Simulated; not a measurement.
# Optical spectrum of Si3N4 (Fd-3m) with electron-hole interaction

Wanted: the optical gap of Si3N4 (Fd-3m), as against its quasiparticle gap.

Main program and level: unnamed code; G0W0 and the Bethe-Salpeter equation on PBE, plane waves, PAW.

### Step 1. Starting point

It takes space group Fd-3m (No. 227, cubic). Conventional cell: a = 7.787 Å, b = 7.787 Å, c = 7.787 Å, α = 90.00°, β = 90.00°, γ = 90.00°. Nearest to Si lie 6 N at 1.89 Å. Nearest to Si lie 4 N at 1.79 Å. N has 4 Si at 1.79 to 1.89 Å nearest. Farther neighbours and most contacts between anions are not listed.

Coordinates:

```xyz
14
Lattice="0.0000 3.8937 3.8937 3.8937 0.0000 3.8937 3.8937 3.8937 0.0000" Properties=species:S:1:pos:R:3 pbc="T T T"
Si    2.9203    2.9203    0.9734
Si    2.9203    0.9734    2.9203
Si    0.9734    2.9203    2.9203
Si    0.9734    0.9734    0.9734
Si    5.8406    5.8406    5.8406
Si    3.8937    3.8937    3.8937
N     2.8624    2.8624    2.8624
N     6.8719    4.8092    4.8092
N     4.8092    4.8092    6.8719
N     4.8092    6.8719    4.8092
N     4.9251    4.9251    2.8624
N     4.9251    2.8624    4.9251
N     6.8719    6.8719    6.8719
N     2.8624    4.9251    4.9251
```

The cell and positions are those that the Materials Project relaxed with its own functionals (PBE, PBE+U or r2SCAN), kept fixed. This is not the form that Si3N4 usually takes at ambient conditions. The default PAW set here is soft_2. Its files were made with PBE.

### Step 2. G0W0 for the gap opening

Now the one-shot GW correction: screening in the RPA, then the self-energy of the levels asked for.

This step: G0W0 on PBE, plane waves, PAW.

input.yaml

```yaml
crystal:
  lattice:
    - [0.0, 3.893718, 3.893718]
    - [3.893718, 0.0, 3.893718]
    - [3.893718, 3.893718, 0.0]
  atoms:
    - { symbol: Si, position: [0.125, 0.125, 0.625] }
    - { symbol: Si, position: [0.125, 0.625, 0.125] }
    - { symbol: Si, position: [0.625, 0.125, 0.125] }
    - { symbol: Si, position: [0.125, 0.125, 0.125] }
    - { symbol: Si, position: [0.75, 0.75, 0.75] }
    - { symbol: Si, position: [0.5, 0.5, 0.5] }
    - { symbol: "N", position: [0.367563, 0.367563, 0.367563] }
    - { symbol: "N", position: [0.352689, 0.882437, 0.882437] }
    - { symbol: "N", position: [0.882437, 0.882437, 0.352689] }
    - { symbol: "N", position: [0.882437, 0.352689, 0.882437] }
    - { symbol: "N", position: [0.367563, 0.367563, 0.897311] }
    - { symbol: "N", position: [0.367563, 0.897311, 0.367563] }
    - { symbol: "N", position: [0.882437, 0.882437, 0.882437] }
    - { symbol: "N", position: [0.897311, 0.367563, 0.367563] }
kpoints:
  mp_grid: { grid: [4, 4, 4] }
hamiltonian:
  xc: pbe
scf:
  occupations: { method: fixed }
gw:
  n_empty_bands: 492
  ecut_chi: 150
  qp_bands: [v4, c4]
  qp_kpoints: band_edges
  screening: { model: contour_deformation }
```

The run is started by

```bash
dft run input.yaml --threads 2 --pin off --max-ram 73728MiB --backend cuda --events-out ev --progress --plain --runs-dir out --devices 1 --max-vram 13GiB
```

Numbers of over 12 decimals in the logs are rounded to 6 here.

Log:

```text
GPUs: using 1 of 1 available (devices: 1).
Engine: dft, x86_64-unknown-linux-gnu
Pseudopotentials: kind: paw
Pseudopotential: Si, paw, valence charge 4, recommended cutoff 420 eV (normal), Si.paw
Pseudopotential: N, paw, valence charge 5, recommended cutoff 420 eV (normal), N.paw
Functional definition: PBE
  parameter kappa = 0.804
  parameter beta = 0.066725
  exchange = pbe_x(kappa = kappa, mu = beta*pi^2/3)
  correlation = pbe_c(beta = beta)
device memory: the entry about to start is reckoned to put 1.8 GiB on a device that reports 52.2 GiB free (of which the cap on the GPU budget leaves the run 13.0 GiB)
GPU FFT provider: cuFFT
GPU libraries: cuBLAS 13.8.2, cuFFT 12.4.0, cuSOLVER 12.3.4
Crystal: 14 atoms, lattice volume = 118.066 Å³
Basis set: ecut = 420 eV, 2277 PW (Γ)
Bands: 46, of which v1, the nominal top of the filled ones, is band 32 counted from 1 (31 counted from 0)
Symmetry: 48 space group operations
Space group: Fd-3m (ITA 227), of the structure as read, at distance tolerance 4.9e-5 Å
k-points: 8 of 64
Non-local potential: Si, projectors of the file, l = 0: 2, l = 1: 2, l = 2: 2
Non-local potential: N, projectors of the file, l = 0: 2, l = 1: 2, l = 2: 1
PAW form: soft (Blöchl's): semilocal exchange-correlation on the pseudo side does not see the compensation charge
PAW one-centre angular grid: Si, 110 points (default); XC on 64 Gauss nodes
PAW one-centre angular grid: N, 110 points (default); XC on 64 Gauss nodes
Initial density: superposition of atomic densities (neutral atoms: chi_scale 0, normalization atom), corrected by the library's trained network
Initial wavefunctions: pseudopotential atomic-orbital guess
[...]
k-point 7: bands = [... 28 lower, 9.9327, 9.9327, 10.2488, 10.2488, 17.6238, 17.6238, 18.1337, 18.1337, ... 10 higher]
--- G₀W₀: contour deformation, 6 samples at zero and on the imaginary axis and 2 off it, 64 q-points, 492 empty bands' worth ---
  eigenvalues of the whole cell's RPA ε∞ on this k-mesh (on a slab, of 1 + 4πα/V) = 5.0666, 5.0666, 5.0666; static W/v taken at q = 0 is 0.197372
  bands read: the sum over 524 bands ends inside a degenerate multiplet in 2 slots, whose members it reads at an even weight; the widest, k=0: bands 523 to 525 (counted from 1) at 2/3 each
  gw.qp_kpoints: band_edges: 8 of 8 stored k-points solved, in 1 pass; an edge of the gap read off the rows below is read off those points alone
    ik  band        ε_KS         Σx   Σc(E_QP)       V_xc       Z   E_QP_lin       E_QP  E_QP is
     0    29     10.8233   -22.1128     3.1284   -18.2049  0.7982    10.0396    10.0436  root
     0    30     10.9398   -22.4853     3.0309   -18.6930  0.8003    10.1747    10.1784  root
     0    31     10.9398   -22.4853     3.0309   -18.6930  0.8003    10.1747    10.1784  root
     0    32     10.9398   -22.4853     3.0309   -18.6930  0.8003    10.1747    10.1784  root
     0    33     14.3242    -8.5612    -4.2399   -13.3697  0.8358    14.8943    14.8928  root
     0    34     14.3242    -8.5612    -4.2399   -13.3697  0.8358    14.8943    14.8928  root
     0    35     14.3242    -8.5612    -4.2399   -13.3697  0.8358    14.8943    14.8928  root
     0    36     15.8599    -9.3723    -4.6528   -14.8602  0.8298    16.6988    16.6950  root
[...]
7    33     17.6238    -8.0740    -4.8474   -13.6366  0.8191    18.3429    18.3391  root
     7    34     17.6238    -8.0740    -4.8474   -13.6366  0.8191    18.3429    18.3391  root
     7    35     18.1337    -8.3441    -5.0473   -14.2085  0.8154    18.9560    18.9508  root
     7    36     18.1337    -8.3441    -5.0473   -14.2085  0.8154    18.9560    18.9508  root
[key lines of the parts left out:]
SCF converged after 6 iterations
Free energy (F): -6899.797638 eV
Fermi energy:    10.952125 eV
```

It took 19 s on 1 × NVIDIA H100 80GB HBM3 (shared by 6 runs) with 2 threads of AMD EPYC 7R13 (Zen 3), shared host; peak memory 1.7 GiB.

Numbers from this step:

| Item | Value |
| --- | --- |
| bands summed | 524 |
| RPA ε∞ on this mesh (eigenvalues) | 5.067, 5.067, 5.067 |
| plane waves in the screening matrix | 531 |
| q-points in the mesh | 64 |
| G0W0 gap on the mesh | 4.692 eV |
| k of the valence top | 0, 0.25, -0.25 |
| k of the conduction bottom | 0, 0, 0 |
| starting gap on the mesh | 3.372 eV |
| Z at the valence top | 0.7997 |
| Z at the conduction bottom | 0.8358 |
| least direct G0W0 gap on the computed points | 4.714 eV |

The gap on the mesh goes from 3.37 eV to 4.69 eV, a correction of +1.32 eV. Between the two edge states, bare exchange in place of the xc potential would open the gap by 8.60 eV, and correlation takes back 7.28 eV.

The least gap on the mesh changes by +1.320 eV and the levels at the start's least direct gap part by 1.330 eV; the latter is taken as a rigid shift (scissors) of the empty bands in the next step.

### Step 3. Excitons and spectrum

Optical absorption needs the electron-hole interaction, solved here in a basis of vertical transitions on the mesh. The screening is rebuilt for this mesh, statically, with 191 empty bands and 150 eV, which need not match the G0W0 run that gave the shift.

This step: Bethe-Salpeter equation with static RPA screening on PBE, plane waves, PAW.

input.yaml: that of step 2 with these lines changed.

```diff
@@ -27,6 +27,14 @@
 gw:
-  n_empty_bands: 492
+  n_empty_bands: 191
   ecut_chi: 150
-  qp_bands: [v4, c4]
-  qp_kpoints: band_edges
-  screening: { model: contour_deformation }
+  qp_bands: [v1, c1]
+  qp_kpoints: []
+  bse:
+    transition_bands: [v17, c8]
+    qp_source: scissors
+    spin: both
+    broadening: 0.15
+    e_max: 11
+    de: 0.1
+    n_excitons: 12
+    scissors: 1.33
```

Log:

```text
GPUs: using 1 of 1 available (devices: 1).
[...]
GPU FFT provider: cuFFT
GPU libraries: cuBLAS 13.8.2, cuFFT 12.4.0, cuSOLVER 12.3.4
Crystal: 14 atoms, lattice volume = 118.066 Å³
Basis set: ecut = 420 eV, 2277 PW (Γ)
Bands: 46, of which v1, the nominal top of the filled ones, is band 32 counted from 1 (31 counted from 0)
Symmetry: 48 space group operations
[...]
k-points: 8 of 64
[...]
GPU buffer pool allocated for 64000 grid points (all kernels)
[...]
SCF iter   1: F=—  HF=-6899.811041 eV  |F-HF|=—  |Δ(HF+E_count)|=         —  Δρ=4.05e-3  dr2=3.40e-2  ethr=1.77e-3  ⟨swp⟩=5.0  Hψ=1515  notcnv=0  defer=92
[...]
SCF iter   6: F=-6899.797638 eV  HF=-6899.797638 eV  |F-HF|=6.68e-9  |Δ(HF+E_count)|=   2.91e-7  Δρ=4.17e-6  dr2=1.73e-8  ethr=1.56e-10  ⟨swp⟩=16.5  Hψ=2025  notcnv=0
SCF 1 converged in 6 iterations: F = -6899.797638 eV  dr2 = 1.73e-8
[...]
NSCF: frozen V_eff on 8 k-points
[...]
G₀W₀ screening: q 1/8
[... further progress lines ...]
BSE kernel: spin channel 1/2
BSE solve: spin channel 1/2
BSE kernel: spin channel 2/2
BSE solve: spin channel 2/2
[...]
SCF converged after 6 iterations
Free energy (F): -6899.797638 eV
[...]
Internal energy: -6899.797638 eV  (E = F + TS)
E sigma→0 (E₀):  -6899.797638 eV
Fermi energy:    10.952125 eV
[...]
--- Band table (eV; the first three rows and the last of 8) ---
  k-point 0: bands = [... 28 lower, 10.8233, 10.9398, 10.9398, 10.9398, 14.3242, 14.3242, 14.3242, 15.8599, ... 10 higher]
  k-point 1: bands = [... 28 lower, 10.4899, 10.5363, 10.8411, 10.8411, 15.0673, 15.3235, 15.3235, 16.9454, ... 10 higher]
  k-point 2: bands = [... 28 lower, 10.5063, 10.5063, 10.6452, 10.6452, 15.9049, 16.7458, 16.7458, 17.2173, ... 10 higher]
  k-point 7: bands = [... 28 lower, 9.9327, 9.9327, 10.2488, 10.2488, 17.6238, 17.6238, 18.1337, 18.1337, ... 10 higher]
--- G₀W₀: static screening alone, 64 q-points, 191 empty bands' worth ---
[...]
no quasiparticle row is asked (gw.qp_kpoints: []): no self-energy is formed
--- BSE, the full Hamiltonian: transition bands 16..40 (1-based), QP source scissors Δ = 1.3300 eV, η = 0.1500 eV ---
  direct gap over the transition bands E_g = 4.7144 eV
  independent-particle ε₂ (isotropic): the first peak in photon energy that reaches 0.5 of the largest value on the photon grid stands at 8.4000 eV
  singlet: D = 8776 transitions (at most N_k N_v N_c = 64·18·8), matrices of 25.68 MB by symmetry, their asymmetry as assembled 2.21e-13
    solver: dense (8776 poles)
    ε₂ (isotropic): the first peak in photon energy that reaches 0.5 of the largest value on the photon grid stands at 7.4000 eV
    lowest excitons Ω (binding E_g − Ω): Ω1 = 4.3415 eV (0.3730 eV) Ω2 = 4.3415 eV (0.3730 eV) Ω3 = 4.3415 eV (0.3730 eV)
  triplet (exchange-off; dark — its exciton energies are the physical product): D = 8776 transitions (at most N_k N_v N_c = 64·18·8), matrices of 25.68 MB by symmetry, their asymmetry as assembled 2.22e-13
    solver: dense (8776 poles)
[...]
```

Run time: 18 s. Hardware: 1 × NVIDIA H100 80GB HBM3 (shared by 6 runs) with 2 threads; peak memory 1.8 GiB; 24 s of CPU time.

bse_excitons.tsv:

```text
# bse excitons: channel = singlet, n_excitons = 12 (ranked ascending in energy_ev)
# transition_bands = [16, 40] (1-based inclusive; [v17, c8]), kernel dimension D = 8776 (at most N_k N_v N_c = 64 x 18 x 8), memory of the matrices that symmetry leaves = 25680784 bytes
# qp_source = scissors, shift_ev = 1.330000
# broadening_ev = 0.150000
# hamiltonian = full (excitation and de-excitation coupled)
# exchange_cutoff = 756.000 eV
# solver = dense
# direct_gap_ev = 4.714436
# matrix_asymmetry = 2.211324e-13
# rank	energy_ev	weight_ang2	binding_ev
1	4.341478	0.000000e0	0.372957
2	4.341478	0.000000e0	0.372957
3	4.341478	0.000000e0	0.372957
4	4.343073	8.449804e-3	0.371363
5	4.343073	8.449804e-3	0.371363
6	4.343073	8.449804e-3	0.371363
7	4.352325	0.000000e0	0.362110
8	4.352325	0.000000e0	0.362110
9	4.360177	0.000000e0	0.354259
10	4.455545	0.000000e0	0.258890
11	4.459473	0.000000e0	0.254963
12	4.459473	0.000000e0	0.254963
```

bse_excitons_triplet.tsv:

```text
# bse excitons: channel = triplet (dark — its exciton energies are the physical product), n_excitons = 12 (ranked ascending in energy_ev)
# transition_bands = [16, 40] (1-based inclusive; [v17, c8]), kernel dimension D = 8776 (at most N_k N_v N_c = 64 x 18 x 8), memory of the matrices that symmetry leaves = 25680784 bytes
# qp_source = scissors, shift_ev = 1.330000
# broadening_ev = 0.150000
# hamiltonian = full (excitation and de-excitation coupled)
# exchange_cutoff = none
# solver = dense
# direct_gap_ev = 4.714436
# matrix_asymmetry = 2.216910e-13
# rank	energy_ev	weight_ang2	binding_ev
1	4.335875	0.000000e0	0.378561
2	4.336983	1.188086e-2	0.377453
3	4.336983	1.188086e-2	0.377453
4	4.336983	1.188086e-2	0.377453
5	4.337103	0.000000e0	0.377333
6	4.337103	0.000000e0	0.377333
7	4.337845	0.000000e0	0.376590
8	4.337845	0.000000e0	0.376590
9	4.337845	0.000000e0	0.376590
10	4.454535	0.000000e0	0.259900
11	4.454535	0.000000e0	0.259900
12	4.454535	0.000000e0	0.259900
```

Numbers from this step:

| Quantity | Value |
| --- | --- |
| RPA ε∞ on this mesh (eigenvalues) | 5.059, 5.059, 5.059 |
| lowest singlet exciton | 4.341 eV |
| binding of the lowest state below the direct gap | 0.3730 eV |
| direct gap of the transition levels | 4.714 eV |
| transitions in the window | 8776 |
| lowest triplet exciton | 4.336 eV |
| triplet binding | 0.3786 eV |

The binding is 0.91 times the screened Coulomb term of one mesh cell (0.41 eV), so it is not shown settled.

The lowest singlet stands at 4.341 eV, 0.373 eV under the least direct gap on its mesh.

The ε₂ has structure finer than the step of the table below, so its rows give means over 0.25 eV, whole bins alone (the curve runs from 0 to 11 eV). Peaks (eV: height): BSE xx=yy=zz 7.400: 8.93, 7.900: 10.4, 8.600: 9.20, 9.400: 10.3; no interaction, no local fields xx=yy=zz 8.400: 7.51, 9.900: 9.38, 10.700: 8.24.

Lorentzian half-width 0.15 eV; transition window only. Limits: finite bands, cutoff and mesh; exciton not shown settled in the k mesh. ε₂ against photon energy; means over each step:

| photon energy (eV) | BSE xx=yy=zz | no interaction, no local fields xx=yy=zz |
| --- | --- | --- |
| 0.25 | 0.00261 | 0.00181 |
| 0.50 | 0.00526 | 0.00363 |
| 0.75 | 0.00797 | 0.00549 |
| 1.00 | 0.0108 | 0.00741 |
| 1.25 | 0.0137 | 0.00939 |
| 1.50 | 0.0168 | 0.0115 |
| 1.75 | 0.0202 | 0.0137 |
| 2.00 | 0.0239 | 0.0160 |
| 2.25 | 0.0279 | 0.0185 |
| 2.50 | 0.0324 | 0.0213 |
| 2.75 | 0.0375 | 0.0243 |
| 3.00 | 0.0433 | 0.0277 |
| 3.25 | 0.0501 | 0.0315 |
| 3.50 | 0.0582 | 0.0358 |
| 3.75 | 0.0682 | 0.0407 |
| 4.00 | 0.0814 | 0.0466 |
| 4.25 | 0.101 | 0.0537 |
| 4.50 | 0.122 | 0.0631 |
| 4.75 | 0.153 | 0.0752 |
| 5.00 | 0.223 | 0.0891 |
| 5.25 | 0.362 | 0.113 |
| 5.50 | 0.697 | 0.164 |
| 5.75 | 1.06 | 0.281 |
| 6.00 | 0.952 | 0.530 |
| 6.25 | 1.49 | 0.571 |
| 6.50 | 2.47 | 0.522 |
| 6.75 | 2.61 | 0.946 |
| 7.00 | 3.39 | 1.20 |
| 7.25 | 6.30 | 1.22 |
| 7.50 | 7.34 | 1.75 |
| 7.75 | 7.92 | 3.43 |
| 8.00 | 8.12 | 4.23 |
| 8.25 | 5.50 | 5.95 |
| 8.50 | 7.85 | 5.78 |
| 8.75 | 7.70 | 4.29 |
| 9.00 | 6.78 | 5.82 |
| 9.25 | 8.82 | 6.09 |
| 9.50 | 8.65 | 5.91 |
| 9.75 | 5.73 | 8.11 |
| 10.00 | 5.04 | 8.91 |
| 10.25 | 4.99 | 7.64 |
| 10.50 | 3.95 | 6.92 |
| 10.75 | 3.69 | 7.80 |

[end of part 1 of 2]

[Paths, hosts, dates, memory and timing lines, banners, echoed tables and standing remarks are left out of the program output.]

[Logs are printed without paths, hosts, clocks, repeated set-up lines and the standing remarks that a program may print on its own settings, such as how far it seeks lower states.]

[Runs of the session that timed out or met a known fault of the program may be left out.]

[Cells called generated may have been cut or substituted from an entry of the Crystallography Open Database or the Materials Project.]

[Hosts, paths, dates, database ids (printed as entryN), source tags and the programs' standing remarks are cut or masked in the printed files.]
